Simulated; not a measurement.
# How many bands does the GW gap of BaSrCeSnO6 (F-43m) need?

Aim: see how the G0W0 gap of BaSrCeSnO6 (F-43m) on PBE moves with empty bands and screening cutoff, and what each rung costs.

Calculated with an electronic-structure code; G0W0 on PBE, plane waves, PAW; PAW set soft_1.

In doubt: one-shot GW on d or f shells is unsure, so the values of those runs are not to be relied on.

### Step 1. The structure

The structure is cubic, space group F-43m (No. 216). Conventional cell: a = 8.603 Å, b = 8.603 Å, c = 8.603 Å, α = 90.00°, β = 90.00°, γ = 90.00°. Nearest to Ba lie 12 O at 3.04 Å. Sr has 12 O at 3.04 Å nearest. Ce has 6 O at 2.22 Å nearest. Sn has 6 O at 2.08 Å nearest. O has 1 Sn at 2.08 Å and 1 Ce at 2.22 Å and 2 Ba at 3.04 Å and 2 Sr at 3.04 Å nearest. Farther neighbours and most contacts between anions are not listed.

Coordinates:

```cif
data_structure
_symmetry_space_group_name_H-M 'P 1'
_symmetry_Int_Tables_number 1
_cell_length_a 6.0832
_cell_length_b 6.0832
_cell_length_c 6.0832
_cell_angle_alpha 60.000
_cell_angle_beta 60.000
_cell_angle_gamma 60.000
_cell_volume 159.18
loop_
_atom_site_label
_atom_site_type_symbol
_atom_site_fract_x
_atom_site_fract_y
_atom_site_fract_z
_atom_site_occupancy
Ba1 Ba 0.25000 0.25000 0.25000 1
Sr2 Sr 0.75000 0.75000 0.75000 1
Ce3 Ce 0.00000 0.00000 0.00000 1
Sn4 Sn 0.50000 0.50000 0.50000 1
O5 O 0.74192 0.25808 0.25808 1
O6 O 0.25808 0.74192 0.74192 1
O7 O 0.74192 0.74192 0.25808 1
O8 O 0.25808 0.25808 0.74192 1
O9 O 0.25808 0.74192 0.25808 1
O10 O 0.74192 0.25808 0.74192 1
```

The cell and positions are those that the Materials Project relaxed with its own functionals (PBE, PBE+U or r2SCAN), kept fixed. Spin-orbit coupling is left out unless a step names it.

### Step 2. 143 empty bands, screening to 54 eV

G0W0 replaces the xc potential by the self-energy, built once from these orbitals. Only a window of levels is corrected, while the sums run over the empty bands that the input names. This step takes PAW set soft_1 files.

input.yaml reads:

```yaml
crystal:
  lattice:
    - [0.0, 4.3014619, 4.3014619]
    - [4.3014619, 0.0, 4.3014619]
    - [4.3014619, 4.3014619, 0.0]
  atoms:
    - { symbol: Ba, position: [0.25, 0.25, 0.25] }
    - { symbol: Sr, position: [0.75, 0.75, 0.75] }
    - { symbol: Ce, position: [0.0, 0.0, 0.0] }
    - { symbol: Sn, position: [0.5, 0.5, 0.5] }
    - { symbol: O, position: [0.741921, 0.258079, 0.258079] }
    - { symbol: O, position: [0.258079, 0.741921, 0.741921] }
    - { symbol: O, position: [0.741921, 0.741921, 0.258079] }
    - { symbol: O, position: [0.258079, 0.258079, 0.741921] }
    - { symbol: O, position: [0.258079, 0.741921, 0.258079] }
    - { symbol: O, position: [0.741921, 0.258079, 0.741921] }
kpoints:
  mp_grid: { grid: [4, 4, 4] }
hamiltonian:
  xc: pbe
  pseudopotentials: { kind: paw, paw: { folder: soft_1 } }
scf:
  occupations: { method: fixed }
gw:
  n_empty_bands: 143
  ecut_chi: 54
  qp_bands: [v3, c3]
  qp_kpoints: band_edges
  screening: { model: contour_deformation }
```

The run is started by

```console
$ dft run input.yaml --threads 2 --pin off --max-ram 92160MiB --backend cuda --events-out ev --progress --plain --runs-dir out --devices 1 --max-vram 13GiB
```

Numbers of over 12 decimals in the logs are rounded to 6 here.

Log:

```text
GPUs: using 1 of 1 available (devices: 1).
Engine: dft, x86_64-unknown-linux-gnu
Pseudopotentials: kind: paw
Pseudopotential: Ba, paw, valence charge 10, recommended cutoff 420 eV (normal), soft_1/Ba.paw
Pseudopotential: Sr, paw, valence charge 10, recommended cutoff 420 eV (normal), soft_1/Sr.paw
Pseudopotential: Ce, paw, valence charge 12, recommended cutoff 420 eV (normal), soft_1/Ce.paw
Pseudopotential: Sn, paw, valence charge 14, recommended cutoff 420 eV (normal), soft_1/Sn.paw
Pseudopotential: O, paw, valence charge 6, recommended cutoff 420 eV (normal), soft_1/O.paw
Functional definition: PBE
  parameter kappa = 0.804
  parameter beta = 0.066725
  exchange = pbe_x(kappa = kappa, mu = beta*pi^2/3)
  correlation = pbe_c(beta = beta)
device memory: the entry about to start is reckoned to put 2.5 GiB on a device that reports 44.1 GiB free (of which the cap on the GPU budget leaves the run 13.0 GiB)
GPU FFT provider: cuFFT
GPU libraries: cuBLAS 13.8.2, cuFFT 12.4.0, cuSOLVER 12.3.4
Crystal: 10 atoms, lattice volume = 159.176 Å³
Basis set: ecut = 420 eV, 3119 PW (Γ)
Bands: 51, of which v1, the nominal top of the filled ones, is band 41 counted from 1 (40 counted from 0)
Symmetry: 24 space group operations
Space group: F-43m (ITA 216), of the structure as read, at distance tolerance 5.4e-5 Å
k-points: 8 of 64 (time reversal used)
Non-local potential: Ba, projectors of the file, l = 0: 3, l = 1: 2, l = 2: 2, l = 3: 2
Non-local potential: Sr, projectors of the file, l = 0: 3, l = 1: 2, l = 2: 2
Non-local potential: Ce, projectors of the file, l = 0: 3, l = 1: 2, l = 2: 2, l = 3: 3
Non-local potential: Sn, projectors of the file, l = 0: 2, l = 1: 2, l = 2: 2, l = 3: 1
Non-local potential: O, projectors of the file, l = 0: 2, l = 1: 2, l = 2: 1
PAW form: soft (Blöchl's): semilocal exchange-correlation on the pseudo side does not see the compensation charge
PAW one-centre angular grid: Ba, 194 points (default); XC on 64 Gauss nodes
PAW one-centre angular grid: Sr, 110 points (default); XC on 64 Gauss nodes
PAW one-centre angular grid: Ce, 590 points (default); XC on 64 Gauss nodes
PAW one-centre angular grid: Sn, 590 points (default); XC on 64 Gauss nodes
PAW one-centre angular grid: O, 110 points (default); XC on 64 Gauss nodes
Initial density: superposition of atomic densities (chi_scale 0.1, normalization cell, long waves kept (reshape's long-wave potential 0.01 eV rms))
Initial wavefunctions: pseudopotential atomic-orbital guess
GPU buffer pool allocated for 91125 grid points (all kernels)
GPU transforms: local potential and band sums: pruned to the plane-wave sphere, on 45×45×45
Functional: x = pbe(κ = 0.804, μ = 0.219515), c = pbe(β = 0.066725)
SCF iter   1: F=—  HF=-25514.445209 eV  |F-HF|=—  |Δ(HF+E_count)|=         —  Δρ=1.23e-1  dr2=4.95e1  ethr=3.10e-3  ⟨swp⟩=5.1  Hψ=1518  notcnv=0  defer=39
preconditioner: auto → Resta (q_TF=auto, 2.443 Å⁻¹)  ε∞=5.9  [insulator: Δε(μ)=0.323 eV  Ē_g=11.548 eV  n_scr=50 (ndim 8)  ℏωp=25.7 eV  f_vac=0.000  ε∞_Penn≈5.9]
SCF iter   2: F=—  HF=-25517.101073 eV  |F-HF|=—  |Δ(HF+E_count)|=    2.66e0  Δρ=1.08e-1  dr2=2.02e1  ethr=3.10e-3  ⟨swp⟩=6.6  Hψ=1298  notcnv=0  defer=45
SCF iter   3: F=—  HF=-25512.017293 eV  |F-HF|=—  |Δ(HF+E_count)|=    5.08e0  Δρ=5.81e-2  dr2=5.76e0  ethr=3.10e-3  ⟨swp⟩=4.6  Hψ=931  notcnv=0  defer=52
SCF iter   4: F=—  HF=-25510.888449 eV  |F-HF|=—  |Δ(HF+E_count)|=    1.13e0  Δρ=4.08e-2  dr2=5.48e0  ethr=3.10e-3  ⟨swp⟩=4.2  Hψ=1215  notcnv=0  defer=40
SCF iter   5: F=—  HF=-25510.856294 eV  |F-HF|=—  |Δ(HF+E_count)|=   3.22e-2  Δρ=4.99e-2  dr2=6.60e0  ethr=3.10e-3  ⟨swp⟩=2.0  Hψ=575  notcnv=0  defer=31
SCF iter   6: F=—  HF=-25510.451726 eV  |F-HF|=—  |Δ(HF+E_count)|=   4.05e-1  Δρ=1.61e-2  dr2=5.26e-1  ethr=3.10e-3  ⟨swp⟩=3.0  Hψ=857  notcnv=0  defer=31
SCF iter   7: F=—  HF=-25510.365392 eV  |F-HF|=—  |Δ(HF+E_count)|=   8.63e-2  Δρ=4.83e-3  dr2=4.86e-2  ethr=6.42e-4  ⟨swp⟩=2.4  Hψ=488  notcnv=0  defer=37
SCF iter   8: F=—  HF=-25510.359055 eV  |F-HF|=—  |Δ(HF+E_count)|=   6.34e-3  Δρ=4.61e-4  dr2=5.73e-4  ethr=5.93e-5  ⟨swp⟩=2.9  Hψ=773  notcnv=0  defer=50
SCF iter   9: F=—  HF=-25510.358993 eV  |F-HF|=—  |Δ(HF+E_count)|=   6.20e-5  Δρ=1.05e-4  dr2=3.59e-5  ethr=6.99e-7  ⟨swp⟩=2.0  Hψ=695  notcnv=0  defer=58
SCF iter  10: F=—  HF=-25510.358987 eV  |F-HF|=—  |Δ(HF+E_count)|=   5.98e-6  Δρ=3.37e-5  dr2=3.49e-6  ethr=4.38e-8  ⟨swp⟩=2.0  Hψ=653  notcnv=0  defer=31
SCF iter  11: F=—  HF=-25510.358986 eV  |F-HF|=—  |Δ(HF+E_count)|=   3.87e-7  Δρ=2.02e-5  dr2=9.45e-7  ethr=4.25e-9  ⟨swp⟩=2.2  Hψ=533  notcnv=0  defer=34
SCF iter  12: F=-25510.358986 eV  HF=-25510.358986 eV  |F-HF|=1.60e-8  |Δ(HF+E_count)|=   1.07e-7  Δρ=2.96e-6  dr2=1.81e-8  ethr=1.22e-10  ⟨swp⟩=13.0  Hψ=2025  notcnv=0
SCF 1 converged in 12 iterations: F = -25510.358986 eV  dr2 = 1.81e-8
  greatest PAW one-centre occupation: 0.996 electrons in one spin orbital (limit 2), on the Sn atom at site 3 (counted from 0), in its partial waves of l = 2
device memory: the entry about to start is reckoned to put 3.1 GiB on a device that reports 45.0 GiB free (of which the cap on the GPU budget leaves the run 13.0 GiB)
NSCF: frozen V_eff on 8 k-points
[...]
E_local      = -4541.206420  (includes V_loc(G=0)·N_el)
  E_nonlocal   = 882.303256
  E_hartree    = 1758.056108
  E_xc         = -1079.854451
  E_vxc        = -1089.916608  (∫ρ·V_xc dr)
  E_paw        = -18807.332151  (= ΣΔE_a)
  E_vpaw       = -752.861285  (= ΣTr[D̂ρ^β])
  E_aug_tail   = 0.004909  (compensation charges beyond the density's cutoff)
  E_ewald      = -5535.044051
  E_smearing   = -0.000000  (= −TS)
  E_closure    = 0.000000  (closes the sum)
  Σ components = -25510.358986   (vs F -25510.358986, Δ=0.00e0)
--- Band table (eV; the first three rows and the last of 8) ---
  k-point 0: bands = [... 37 lower, 7.7701, 8.6010, 8.6010, 8.6010, 10.8566, 11.1745, 11.1745, 11.1745, ... 6 higher]
  k-point 1: bands = [... 37 lower, 7.8622, 8.4206, 8.4206, 8.4303, 10.8599, 11.1495, 11.1495, 11.2019, ... 6 higher]
  k-point 2: bands = [... 37 lower, 8.0191, 8.0905, 8.4560, 8.4560, 10.8603, 11.1313, 11.1313, 11.1522, ... 6 higher]
  k-point 7: bands = [... 37 lower, 7.6709, 7.9114, 8.2819, 8.3552, 10.8663, 11.1278, 11.1532, 11.1552, ... 6 higher]
--- G₀W₀: contour deformation, 6 samples at zero and on the imaginary axis and 1 off it, 64 q-points, 143 empty bands' worth ---
  eigenvalues of the whole cell's RPA ε∞ on this k-mesh (on a slab, of 1 + 4πα/V) = 4.6535, 4.6535, 4.6535; static W/v taken at q = 0 is 0.214891
  bands read: the sum over 184 bands ends inside a degenerate multiplet in 2 slots, whose members it reads at an even weight; the widest, k=0: bands 184 to 186 (counted from 1) at 1/3 each
  gw.qp_kpoints: band_edges: 8 of 8 stored k-points solved, in 1 pass; an edge of the gap read off the rows below is read off those points alone
  `?` marks the rows in doubt; gw_qp.tsv's column doubts and the gw_qp event give each row's grounds
    ik  band        ε_KS         Σx   Σc(E_QP)       V_xc       Z   E_QP_lin       E_QP  E_QP is
     0    39      8.6010   -25.5449     4.9988   -20.3618  0.7309     8.4160     8.4167  root
     0    40      8.6010   -25.5449     4.9988   -20.3618  0.7309     8.4160     8.4167  root
     0    41      8.6010   -25.5449     4.9988   -20.3618  0.7309     8.4160     8.4167  root
     0    42     10.8566   -22.4374   -12.0861   -37.2862  0.5984    14.1549    13.6192  root ?
     0    43     11.1745   -23.5414   -11.3755   -37.6687  0.5993    14.4414    13.9263  root ?
     0    44     11.1745   -23.5414   -11.3755   -37.6687  0.5993    14.4414    13.9263  root ?
     1    39      8.4206   -25.3451     4.8634   -20.3101  0.7320     8.2484     8.2490  root
     1    40      8.4206   -25.3451     4.8634   -20.3101  0.7320     8.2484     8.2490  root
     1    41      8.4303   -25.3781     4.9290   -20.2685  0.7283     8.2492     8.2498  root
     1    42     10.8599   -22.4672   -12.0984   -37.3294  0.5980    14.1605    13.6235  root ?
     1    43     11.1495   -23.4719   -11.4311   -37.6672  0.6001    14.4326    13.9138  root ?
     1    44     11.1495   -23.4719   -11.4311   -37.6672  0.6001    14.4326    13.9138  root ?
     2    39      8.0905   -25.0038     4.9787   -19.7779  0.7248     7.8420     7.8433  root
     2    40      8.4560   -26.6321     4.1671   -22.6196  0.7403     8.6103     8.6107  root
     2    41      8.4560   -26.6321     4.1671   -22.6196  0.7403     8.6103     8.6107  root
     2    42     10.8603   -22.4600   -12.0954   -37.3189  0.5981    14.1606    13.6238  root ?
     2    43     11.1313   -23.4497   -11.4624   -37.6857  0.6007    14.4264    13.9050  root ?
     2    44     11.1313   -23.4497   -11.4624   -37.6857  0.6007    14.4264    13.9050  root ?
     3    39      8.2499   -25.1054     4.8467   -20.0737  0.7292     8.0642     8.0649  root
     3    40      8.2499   -25.1054     4.8467   -20.0737  0.7292     8.0642     8.0649  root
     3    41      8.5757   -25.4688     4.9937   -20.2832  0.7307     8.3830     8.3837  root
     3    42     10.8612   -22.4780   -12.1043   -37.3463  0.5979    14.1626    13.6251  root ?
     3    43     11.1520   -23.4681   -11.3695   -37.5973  0.6007    14.4268    13.9116  root ?
     3    44     11.1520   -23.4681   -11.3695   -37.5973  0.6007    14.4268    13.9116  root ?
     4    39      8.0973   -25.6688     4.5040   -21.1426  0.7300     8.0751     8.0751  root
     4    40      8.2408   -26.0107     4.4284   -21.5918  0.7386     8.2503     8.2503  root
     4    41      8.4687   -25.5342     4.8651   -20.5135  0.7327     8.3126     8.3131  root
     4    42     10.8641   -22.4991   -12.1108   -37.3740  0.5976    14.1664    13.6281  root ?
     4    43     11.1292   -23.4694   -11.3979   -37.6416  0.6017    14.4225    13.9035  root ?
     4    44     11.1392   -23.4770   -11.4337   -37.6812  0.6007    14.4298    13.9097  root ?
     5    39      8.2104   -25.0407     4.8838   -19.9517  0.7261     8.0043     8.0052  root
     5    40      8.3035   -25.1366     4.8650   -20.0797  0.7321     8.1107     8.1115  root
     5    41      8.4518   -26.6735     4.1479   -22.6935  0.7399     8.6191     8.6196  root
     5    42     10.8639   -22.5018   -12.1099   -37.3758  0.5976    14.1661    13.6279  root ?
     5    43     11.1269   -23.4615   -11.4464   -37.6852  0.6013    14.4259    13.9042  root ?
     5    44     11.1634   -23.4958   -11.3931   -37.6449  0.5998    14.4353    13.9194  root ?
     6    39      7.9281   -25.2818     4.6249   -20.5630  0.7285     7.8340     7.8342  root
     6    40      7.9281   -25.2818     4.6249   -20.5630  0.7285     7.8340     7.8342  root
     6    41      8.5508   -25.3965     4.9894   -20.2077  0.7305     8.3505     8.3513  root
     6    42     10.8625   -22.4778   -12.1063   -37.3482  0.5978    14.1643    13.6265  root ?
     6    43     11.1203   -23.4680   -11.3749   -37.6204  0.6024    14.4162    13.8979  root ?
     6    44     11.1203   -23.4680   -11.3749   -37.6204  0.6024    14.4162    13.8979  root ?
     7    39      7.9114   -26.0803     4.3663   -21.7448  0.7370     7.9423     7.9423  root
     7    40      8.2819   -25.2202     4.9055   -20.1185  0.7305     8.0849     8.0857  root
     7    41      8.3552   -25.3096     4.8899   -20.2320  0.7319     8.1667     8.1674  root
     7    42     10.8663   -22.5200   -12.1194   -37.4038  0.5974    14.1696    13.6306  root ?
     7    43     11.1278   -23.4147   -11.4021   -37.5870  0.6015    14.4156    13.8980  root ?
     7    44     11.1532   -23.5234   -11.4376   -37.7282  0.6000    14.4408    13.9203  root ?
[key lines of the parts left out:]
SCF converged after 12 iterations
Free energy (F): -25510.358986 eV
Fermi energy:    8.600968 eV
```

Run time: 15 s. Hardware: 1 × NVIDIA H100 80GB HBM3 (shared by 6 runs) with 2 threads of AMD EPYC 7R13 (Zen 3), shared host; peak memory 1.3 GiB; 17 s of CPU time.

Numbers from this step:

```
bands summed                                 : 184
RPA ε∞ on this mesh (eigenvalues)            : 4.654, 4.654, 4.654
plane waves in the screening matrix          : 137
q-points in the mesh                         : 64
G0W0 gap on the mesh                         : 5.000 eV
k of the valence top                         : 0, 0.25, -0.25
k of the conduction bottom                   : 0, 0, 0
starting gap on the mesh                     : 2.256 eV
Z at the valence top                         : 0.7399
Z at the conduction bottom                   : 0.5984
least direct G0W0 gap on the computed points : 5.008 eV
```

The gap on the mesh goes from 2.26 eV to 5.00 eV, a correction of +2.74 eV, though a band edge has moved to another state. The program marks an edge row as in doubt.

### Step 3. 405 empty bands, screening to 108 eV

Another rung: the empty bands reach about as high as the screening cutoff, so the two stay in balance.

input.yaml, as its differences from that of step 2:

```diff
@@ -24,4 +24,4 @@
 gw:
-  n_empty_bands: 143
-  ecut_chi: 54
+  n_empty_bands: 405
+  ecut_chi: 108
   qp_bands: [v3, c3]
```

Log:

```text
GPUs: using 1 of 1 available (devices: 1).
[...]
GPU FFT provider: cuFFT
GPU libraries: cuBLAS 13.8.2, cuFFT 12.4.0, cuSOLVER 12.3.4
Crystal: 10 atoms, lattice volume = 159.176 Å³
Basis set: ecut = 420 eV, 3119 PW (Γ)
Bands: 51, of which v1, the nominal top of the filled ones, is band 41 counted from 1 (40 counted from 0)
Symmetry: 24 space group operations
[...]
k-points: 8 of 64 (time reversal used)
[...]
GPU buffer pool allocated for 91125 grid points (all kernels)
[...]
SCF iter   1: F=—  HF=-25514.445209 eV  |F-HF|=—  |Δ(HF+E_count)|=         —  Δρ=1.23e-1  dr2=4.95e1  ethr=3.10e-3  ⟨swp⟩=5.1  Hψ=1518  notcnv=0  defer=39
[...]
SCF iter  12: F=-25510.358986 eV  HF=-25510.358986 eV  |F-HF|=1.60e-8  |Δ(HF+E_count)|=   1.07e-7  Δρ=2.96e-6  dr2=1.81e-8  ethr=1.22e-10  ⟨swp⟩=13.0  Hψ=2025  notcnv=0
SCF 1 converged in 12 iterations: F = -25510.358986 eV  dr2 = 1.81e-8
[...]
NSCF: frozen V_eff on 8 k-points
[...]
G₀W₀ screening: q 1/8
[... further progress lines ...]
[...]
SCF converged after 12 iterations
Free energy (F): -25510.358986 eV
[...]
Internal energy: -25510.358986 eV  (E = F + TS)
E sigma→0 (E₀):  -25510.358986 eV
Fermi energy:    8.600968 eV
[...]
--- Band table (eV; the first three rows and the last of 8) ---
  k-point 0: bands = [... 37 lower, 7.7701, 8.6010, 8.6010, 8.6010, 10.8566, 11.1745, 11.1745, 11.1745, ... 6 higher]
[...]
0    43     11.1745   -23.5414   -12.0121   -37.6687  0.5840    13.7138    13.2899  root ?
     0    44     11.1745   -23.5414   -12.0121   -37.6687  0.5840    13.7138    13.2899  root ?
     1    39      8.4206   -25.3451     4.6121   -20.3101  0.7249     7.9939     7.9977  root
     1    40      8.4206   -25.3451     4.6121   -20.3101  0.7249     7.9939     7.9977  root
     1    41      8.4303   -25.3781     4.6881   -20.2685  0.7211     8.0052     8.0090  root
     1    42     10.8599   -22.4672   -12.7169   -37.3294  0.5837    13.4375    13.0052  root ?
     1    43     11.1495   -23.4719   -12.0652   -37.6672  0.5849    13.7026    13.2798  root ?
     1    44     11.1495   -23.4719   -12.0652   -37.6672  0.5849    13.7026    13.2798  root ?
     2    39      8.0905   -25.0038     4.7519   -19.7779  0.7180     7.6114     7.6166  root
     2    40      8.4560   -26.6321     3.8434   -22.6196  0.7324     8.2865     8.2870  root
[...]
2    42     10.8603   -22.4600   -12.7138   -37.3189  0.5837    13.4377    13.0055  root ?
     2    43     11.1313   -23.4497   -12.0948   -37.6857  0.5855    13.6947    13.2726  root ?
[...]
6    41      8.5508   -25.3965     4.7507   -20.2077  0.7233     8.1086     8.1127  root
[...]
6    44     11.1203   -23.4680   -12.0043   -37.6204  0.5871    13.6853    13.2685  root ?
     7    39      7.9114   -26.0803     4.0580   -21.7448  0.7298     7.6324     7.6340  root
     7    40      8.2819   -25.2202     4.6551   -20.1185  0.7236     7.8309     7.8353  root
     7    41      8.3552   -25.3096     4.6374   -20.2320  0.7248     7.9108     7.9150  root
     7    42     10.8663   -22.5200   -12.7402   -37.4038  0.5830    13.4456    13.0098  root ?
     7    43     11.1278   -23.4147   -12.0322   -37.5870  0.5863    13.6854    13.2678  root ?
     7    44     11.1532   -23.5234   -12.0734   -37.7282  0.5847    13.7098    13.2847  root ?
```

Run time: 16 s. Hardware: 1 × NVIDIA H100 80GB HBM3 (shared by 6 runs) with 2 threads; peak memory 1.7 GiB; 20 s of CPU time.

Numbers from this step:

- bands summed: 446
- RPA ε∞ on this mesh (eigenvalues): 4.623, 4.623, 4.623
- plane waves in the screening matrix: 411
- q-points in the mesh: 64
- G0W0 gap on the mesh: 4.708 eV
- k of the valence top: 0, 0.25, -0.25
- k of the conduction bottom: 0, 0, 0
- starting gap on the mesh: 2.256 eV
- Z at the valence top: 0.7320
- Z at the conduction bottom: 0.5840
- least direct G0W0 gap on the computed points: 4.714 eV

Against the run with 4×4×4 mesh, 143 empty bands, screening to 54 eV, PAW set soft_1 files, the gap moves by −0.29 eV.

(Continued in part 2 of 2.)

[Paths, hosts, dates, memory and timing lines, banners, echoed tables and standing remarks are left out of the program output.]

[Logs are printed without paths, hosts, clocks, repeated set-up lines and the standing remarks that a program may print on its own settings, such as how far it seeks lower states.]

[Runs of the session that timed out or met a known fault of the program may be left out.]

[Cells called generated may have been cut or substituted from an entry of the Crystallography Open Database or the Materials Project.]

[Hosts, paths, dates, database ids (printed as entryN), source tags and the programs' standing remarks are cut or masked in the printed files.]
